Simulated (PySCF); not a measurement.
A family of related molecules: H2E=E'H2. All species are isolated molecules in the gas phase. One relaxed conformer stands for each flexible species; it need not be the lowest. Strings in code marks are SMILES.

The HOMO from two functionals at the same geometries (CAM-B3LYP-D3(BJ)/def2-TZVP), both in PySCF: PBE-D3(BJ)/def2-TZVP and TPSSh-D3(BJ)/def2-TZVP. 

```
species          TPSSh-D3(BJ)/def2-TZVP (eV)
---------------  ---------------------------
`C=[SiH2]`                             -6.08
`[CH2]=[GeH2]`                         -5.95
`[SiH2]=[SiH2]`                        -5.60
`[NH2][AlH2]`                          -6.81
`[NH2][GaH2]`                          -6.64
`C=[NH2+]`                            -17.41
```

Task: What does PBE-D3(BJ)/def2-TZVP give for each?

Result: 
- `C=[SiH2]`: -5.69
- `[CH2]=[GeH2]`: -5.56
- `[SiH2]=[SiH2]`: -5.25
- `[NH2][AlH2]`: -6.23
- `[NH2][GaH2]`: -6.09
- `C=[NH2+]`: -16.88
Over these rows, drawn at random from the members with no instability flagged (it was tested for open shells, ions and some series alone), PBE minus TPSSh-D3(BJ): mean +0.47 eV, from +0.35 eV to +0.58 eV.
